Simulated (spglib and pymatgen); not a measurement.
Space group Pnma (No. 62); a = 10.151 Å, b = 3.364 Å, c = 16.597 Å, α = 90.00°, β = 90.00°, γ = 90.00°

```
atom  site  symmetry       x       y       z
----  ----  --------  ------  ------  ------
Cs      4c       .m.  0.4698  0.2500  0.1209
In      4c       .m.  0.3188  0.2500  0.3189
In      4c       .m.  0.1450  0.2500  0.9888
In      4c       .m.  0.1097  0.7500  0.1634
O       4c       .m.  0.1949  0.2500  0.2168
O       4c       .m.  0.2308  0.7500  0.3869
O       4c       .m.  0.2215  0.7500  0.0551
O       4c       .m.  0.4773  0.2500  0.4237
O       4c       .m.  0.0665  0.2500  0.7723
```

Primitive lattice vectors (Å):
```
10.1512   0.0000   0.0000
 0.0000   3.3638   0.0000
 0.0000   0.0000  16.5974
```

### Question
Compute the reciprocal basis b1, b2, b3 (a_i·b_j = 2π δ_ij).

### Answer
rows in 1/Å:
```
0.6190  0.0000  0.0000
0.0000  1.8679  0.0000
0.0000  0.0000  0.3786
```

Zone volume 0.4377 Å⁻³.

### Question
How many irreducible k-points remain of a Γ-centred 6×14×4 mesh, with time reversal?

### Answer
96 of 336.

Structure: Materials Project mp-559213, relaxed with DFT. (spglib and pymatgen; tolerance 0.01 Å.)
